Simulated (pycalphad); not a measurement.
**Effect of Cu content in Al-Mg-Cu**

Source of the numbers: pycalphad with the COST 507 light-alloy database (1999); pressure 1 atm. The data set is of 1999 and partly superseded. Amounts are mole fractions of atoms. Diffusion is slow at the low end, where real alloys seldom reach equilibrium.

```
alloy                        liquidus (K)  first solid  solidus (K)                                  phases at 480 K
---------------------------  ------------  -----------  -----------  -----------------------------------------------
Al-0.5846Mg-0.3763Cu (wt.%)    (withheld)       FCC_A1   (withheld)                         FCC_A1 0.99, SPHASE 0.01
Al-0.5833Mg-0.7742Cu (wt.%)           928       FCC_A1          904                         FCC_A1 0.99, SPHASE 0.01
Al-0.582Mg-1.147Cu (wt.%)             928       FCC_A1          894  FCC_A1 0.98, SPHASE 0.02, ALCU_THETA under 0.01
Al-0.5756Mg-3.056Cu (wt.%)            923       FCC_A1          851        FCC_A1 0.96, ALCU_THETA 0.02, SPHASE 0.02
```

Complete the blanks.


- Al-0.5846Mg-0.3763Cu (wt.%), liquidus (K): 930
- Al-0.5846Mg-0.3763Cu (wt.%), solidus (K): 914

Database names, with the compositions (at.%) that they take in these runs: SPHASE: Al 50 Mg 25 Cu 25; ALCU_THETA: Al 67 Cu 32. FCC_A1 is fcc.
